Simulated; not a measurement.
This concerns the energy change on adding 2 O to slab B from O2 (gas). Reaction: cell B + O2 (gas) → cell A. Negative: the products are lower in energy.

Cell A: a slab of TiN (rock salt, Fm-3m) cut along (100), 110 atoms, square cell of 9.01 Å (81.2 Å²), symmetry Cmm2 within 0.02 Å, 12.8 Å thick under 15 Å of vacuum, in-plane vectors held at the crystal's; planes from bottom to top: Ti9N9 × 5 | Ti7N9 | Ti2 | O2, its two faces unlike (dipole correction applied); added, foreign or displaced atoms, above the top plane: two times TiO bound through Ti to 5 N at 2.20–2.71 Å; partly filled levels (a metallic host or states in the gap) with PBE; against B it holds 2 O more, on a cell with 18 atoms a plane; spin state with PBE: run without spin, k-point mesh 3×3×1.
```xyz
110
Lattice="9.0093 0.0000 0.0000 0.0000 9.0093 0.0000 0.0000 0.0000 28.3399" Properties=species:S:1:pos:R:3 pbc="T T T"
N      1.5016     1.5016    10.0961
N      0.0011     0.0011     7.9411
N      1.4968     1.4968    14.3316
N     -0.0008    -0.0008    12.2266
N      1.5167     1.5167    18.6101
N     -0.0088    -0.0088    16.4358
Ti     0.0009     0.0009    10.1497
Ti     1.4998     1.4998     8.1169
Ti    -0.0005    -0.0005    14.3077
Ti     1.5049     1.5049    12.2137
Ti     0.0063     0.0063    19.1425
Ti     1.4648     1.4648    16.4486
N      1.5025     4.5037    10.1010
N      0.0005     3.0009     7.9346
N      1.5021     4.5041    14.3330
N      0.0012     3.0018    12.2529
N      1.5035     4.5027    18.6211
N     -0.0099     3.0119    16.4933
Ti     0.0006     3.0060    10.1302
Ti     1.5023     4.5040     8.1199
Ti    -0.0006     2.9987    14.3937
Ti     1.4956     4.5106    12.1916
Ti     0.0070     2.9861    18.4695
Ti     1.5132     4.4931    16.4518
N      1.5025     7.5091    10.0975
N     -0.0014     6.0076     7.9295
N      1.4967     7.5115    14.3342
N     -0.0019     6.0081    12.2523
N      1.5170     7.4912    18.6076
N      0.0021     6.0041    16.4923
Ti     0.0028     6.0034    10.1268
Ti     1.5014     7.5110     8.1173
Ti    -0.0008     6.0070    14.3944
Ti     1.5041     7.5036    12.1977
Ti    -0.0110     6.0172    18.4744
Ti     1.4537     7.5620    16.4609
N      4.5037     1.5025    10.1010
N      3.0009     0.0005     7.9346
N      4.5041     1.5021    14.3330
N      3.0018     0.0012    12.2529
N      4.5027     1.5035    18.6211
N      3.0119    -0.0099    16.4933
Ti     3.0060     0.0006    10.1302
Ti     4.5040     1.5023     8.1199
Ti     2.9987    -0.0006    14.3937
Ti     4.5106     1.4956    12.1916
Ti     2.9861     0.0070    18.4695
Ti     4.4931     1.5132    16.4518
N      4.5046     4.5046    10.0961
N      3.0031     3.0031     7.9427
N      4.5094     4.5094    14.3316
N      3.0031     3.0031    12.2534
N      4.4895     4.4895    18.6101
N      3.0031     3.0031    16.4914
Ti     3.0031     3.0031    10.1451
Ti     4.5064     4.5064     8.1169
Ti     3.0031     3.0031    14.3757
Ti     4.5014     4.5014    12.2137
Ti     3.0031     3.0031    18.4674
Ti     4.5414     4.5414    16.4486
N      4.5037     7.5064    10.0975
N      3.0053     6.0057     7.9346
N      4.5095     7.5040    14.3342
N      3.0044     6.0050    12.2529
N      4.4892     7.5243    18.6076
N      2.9943     6.0161    16.4933
Ti     3.0002     6.0056    10.1302
Ti     4.5048     7.5046     8.1173
Ti     3.0075     6.0068    14.3937
Ti     4.5021     7.5119    12.1977
Ti     3.0201     5.9992    18.4695
Ti     4.5525     7.4535    16.4609
N      7.5091     1.5025    10.0975
N      6.0076    -0.0014     7.9295
N      7.5115     1.4967    14.3342
N      6.0081    -0.0019    12.2523
N      7.4912     1.5170    18.6076
N      6.0041     0.0021    16.4923
Ti     6.0034     0.0028    10.1268
Ti     7.5110     1.5014     8.1173
Ti     6.0070    -0.0008    14.3944
Ti     7.5036     1.5041    12.1977
Ti     6.0172    -0.0110    18.4744
Ti     7.5620     1.4537    16.4609
N      7.5064     4.5037    10.0975
N      6.0057     3.0053     7.9346
N      7.5040     4.5095    14.3342
N      6.0050     3.0044    12.2529
N      7.5243     4.4892    18.6076
N      6.0161     2.9943    16.4933
Ti     6.0056     3.0002    10.1302
Ti     7.5046     4.5048     8.1173
Ti     6.0068     3.0075    14.3937
Ti     7.5119     4.5021    12.1977
Ti     5.9992     3.0201    18.4695
Ti     7.4535     4.5525    16.4609
N      7.5078     7.5078    10.0895
N      6.0051     6.0051     7.9411
N      7.5078     7.5078    14.3331
N      6.0070     6.0070    12.2266
N      7.5078     7.5078    18.6071
N      6.0150     6.0150    16.4358
Ti     6.0053     6.0053    10.1497
Ti     7.5078     7.5078     8.1158
Ti     6.0067     6.0067    14.3077
Ti     7.5078     7.5078    12.1909
Ti     5.9999     5.9999    19.1425
Ti     7.5078     7.5078    16.4913
O      0.0366     0.0366    20.7756
O      5.9696     5.9696    20.7756
```

Cell B: a slab of TiN (rock salt, Fm-3m) cut along (100), 108 atoms, square cell of 9.01 Å (81.2 Å²), symmetry P4/nmm within 0.02 Å, 10.7 Å thick under 16 Å of vacuum, in-plane vectors held at the crystal's; planes from bottom to top: Ti9N9 × 6; all atoms within 0.5 Å of the crystal's sites, so no reconstruction; partly filled levels (a metallic host or states in the gap) with PBE; spin state with PBE: run without spin, k-point mesh 3×3×1.
```
CELL_PARAMETERS angstrom
      9.00931     0.00000     0.00000
      0.00000     9.00931     0.00000
      0.00000     0.00000    26.61758
ATOMIC_POSITIONS crystal
  N  0.16667 0.16667 0.38014
  N  0.00000 0.00000 0.29904
  N  0.16667 0.16667 0.53902
  N  0.00000 0.00000 0.46098
  N  0.16667 0.16667 0.70096
  N  0.00000 0.00000 0.61986
  Ti 0.00000 0.00000 0.38158
  Ti 0.16667 0.16667 0.30578
  Ti 0.00000 0.00000 0.54095
  Ti 0.16667 0.16667 0.45905
  Ti 0.00000 0.00000 0.69422
  Ti 0.16667 0.16667 0.61842
  N  0.16667 0.50000 0.38014
  N  0.00000 0.33333 0.29904
  N  0.16667 0.50000 0.53902
  N  0.00000 0.33333 0.46098
  N  0.16667 0.50000 0.70096
  N  0.00000 0.33333 0.61986
  Ti 0.00000 0.33333 0.38158
  Ti 0.16667 0.50000 0.30578
  Ti 0.00000 0.33333 0.54095
  Ti 0.16667 0.50000 0.45905
  Ti 0.00000 0.33333 0.69422
  Ti 0.16667 0.50000 0.61842
  N  0.16667 0.83333 0.38014
  N  0.00000 0.66667 0.29904
  N  0.16667 0.83333 0.53902
  N  0.00000 0.66667 0.46098
  N  0.16667 0.83333 0.70096
  N  0.00000 0.66667 0.61986
  Ti 0.00000 0.66667 0.38158
  Ti 0.16667 0.83333 0.30578
  Ti 0.00000 0.66667 0.54095
  Ti 0.16667 0.83333 0.45905
  Ti 0.00000 0.66667 0.69422
  Ti 0.16667 0.83333 0.61842
  N  0.50000 0.16667 0.38014
  N  0.33333 0.00000 0.29904
  N  0.50000 0.16667 0.53902
  N  0.33333 0.00000 0.46098
  N  0.50000 0.16667 0.70096
  N  0.33333 0.00000 0.61986
  Ti 0.33333 0.00000 0.38158
  Ti 0.50000 0.16667 0.30578
  Ti 0.33333 0.00000 0.54095
  Ti 0.50000 0.16667 0.45905
  Ti 0.33333 0.00000 0.69422
  Ti 0.50000 0.16667 0.61842
  N  0.50000 0.50000 0.38014
  N  0.33333 0.33333 0.29904
  N  0.50000 0.50000 0.53902
  N  0.33333 0.33333 0.46098
  N  0.50000 0.50000 0.70096
  N  0.33333 0.33333 0.61986
  Ti 0.33333 0.33333 0.38158
  Ti 0.50000 0.50000 0.30578
  Ti 0.33333 0.33333 0.54095
  Ti 0.50000 0.50000 0.45905
  Ti 0.33333 0.33333 0.69422
  Ti 0.50000 0.50000 0.61842
  N  0.50000 0.83333 0.38014
  N  0.33333 0.66667 0.29904
  N  0.50000 0.83333 0.53902
  N  0.33333 0.66667 0.46098
  N  0.50000 0.83333 0.70096
  N  0.33333 0.66667 0.61986
  Ti 0.33333 0.66667 0.38158
  Ti 0.50000 0.83333 0.30578
  Ti 0.33333 0.66667 0.54095
  Ti 0.50000 0.83333 0.45905
  Ti 0.33333 0.66667 0.69422
  Ti 0.50000 0.83333 0.61842
  N  0.83333 0.16667 0.38014
  N  0.66667 0.00000 0.29904
  N  0.83333 0.16667 0.53902
  N  0.66667 0.00000 0.46098
  N  0.83333 0.16667 0.70096
  N  0.66667 0.00000 0.61986
  Ti 0.66667 0.00000 0.38158
  Ti 0.83333 0.16667 0.30578
  Ti 0.66667 0.00000 0.54095
  Ti 0.83333 0.16667 0.45905
  Ti 0.66667 0.00000 0.69422
  Ti 0.83333 0.16667 0.61842
  N  0.83333 0.50000 0.38014
  N  0.66667 0.33333 0.29904
  N  0.83333 0.50000 0.53902
  N  0.66667 0.33333 0.46098
  N  0.83333 0.50000 0.70096
  N  0.66667 0.33333 0.61986
  Ti 0.66667 0.33333 0.38158
  Ti 0.83333 0.50000 0.30578
  Ti 0.66667 0.33333 0.54095
  Ti 0.83333 0.50000 0.45905
  Ti 0.66667 0.33333 0.69422
  Ti 0.83333 0.50000 0.61842
  N  0.83333 0.83333 0.38014
  N  0.66667 0.66667 0.29904
  N  0.83333 0.83333 0.53902
  N  0.66667 0.66667 0.46098
  N  0.83333 0.83333 0.70096
  N  0.66667 0.66667 0.61986
  Ti 0.66667 0.66667 0.38158
  Ti 0.83333 0.83333 0.30578
  Ti 0.66667 0.66667 0.54095
  Ti 0.83333 0.83333 0.45905
  Ti 0.66667 0.66667 0.69422
  Ti 0.83333 0.83333 0.61842
```

Reference: an isolated O2 molecule (triplet) in a box of 11 × 11 × 13 Å.

All numbers come from an electronic-structure code, plane waves with PAW, the program's default PAW set, cutoff 420 eV, 500 eV for r2SCAN. The structures are at rest with PBE, within the held lattices; other levels are single points on them. Neutral cells; Fermi-Dirac smearing of at most 0.05 eV in the solids, energies taken to zero width. The lattices are those relaxed with PBE, so at other levels the solids can be strained, which adds to the spread. Larger cells are relaxed from a start prepared with the learned potential CHGNet, on a coarser mesh till forces fall under 0.03 eV/Å, which some starts already meet. A dispersion term (D3(BJ), or D4 for r2SCAN) was computed beside these levels and is taken off wherever the name lacks it. Nuclei at rest; no vibrational terms. The structures are the rest points that the relaxations reached, not proven lowest. No correction for cell size. Cell A has symmetry Cmm2 within 0.02 Å and got no random move, so less symmetric positions, which may lie lower, weren't tried.

### Question
What is the computed value (r2SCAN)?

### Answer
-6.04 eV, for cell B + O2 (gas) → cell A.

### Question
What do the other levels give, and how wide is the spread?

### Answer
```
Functional  value (eV)  less r2SCAN
----------  ----------  -----------
PBE              -5.44         0.60
```

The levels shown span 0.60 eV, from r2SCAN (-6.04) to PBE (-5.44).
